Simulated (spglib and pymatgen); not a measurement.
Simulated powder pattern, Cu Kα, λ = 1.54184 Å (kinematic, ideal powder, no thermal factors, no anomalous dispersion; the 14 strongest lines at most, above 1 %, up to 2θ = 90°):

```json
[
 {"2θ (°)": "20.24", "I/Imax (%)": "10"},
 {"2θ (°)": "22.62", "I/Imax (%)": "100"},
 {"2θ (°)": "30.41", "I/Imax (%)": "45"},
 {"2θ (°)": "33.91", "I/Imax (%)": "23"},
 {"2θ (°)": "38.33", "I/Imax (%)": "8.7"},
 {"2θ (°)": "41.14", "I/Imax (%)": "19"},
 {"2θ (°)": "46.18", "I/Imax (%)": "16"},
 {"2θ (°)": "49.61", "I/Imax (%)": "33"},
 {"2θ (°)": "51.69", "I/Imax (%)": "10"},
 {"2θ (°)": "54.34", "I/Imax (%)": "18"},
 {"2θ (°)": "58.51", "I/Imax (%)": "15"},
 {"2θ (°)": "60.67", "I/Imax (%)": "11"},
 {"2θ (°)": "73.75", "I/Imax (%)": "7.6"},
 {"2θ (°)": "75.94", "I/Imax (%)": "7.3"}
]
```

Task: Pick the candidate that matches the pattern.
A. CsPbF3, Pm-3m (No. 221), a = b = c = 4.8314 Å, α = β = γ = 90.00°
B. CaPbF6, Fm-3m (No. 225), a = b = c = 8.6340 Å, α = β = γ = 90.00°
C. RbCdF3, Pm-3m (No. 221), a = b = c = 4.4250 Å, α = β = γ = 90.00°
D. CdPbF6, R-3, hexagonal axes (No. 148), a = b = 5.2879 Å, c = 15.3358 Å, α = β = 90.00°, γ = 120.00°

Result: D, CdPbF6, R-3, hexagonal axes (No. 148), a = b = 5.2879 Å, c = 15.3358 Å, α = β = 90.00°, γ = 120.00°

Other candidates: CaPbF6, DFT-relaxed, Materials Project mp-20463; CsPbF3, DFT-relaxed, Materials Project mp-5811; RbCdF3, DFT-relaxed, Materials Project mp-6951.

The structure is the DFT-relaxed one (GGA, GGA+U or r2SCAN) of Materials Project entry mp-37216. Analysis: spglib and pymatgen, 0.01 Å.
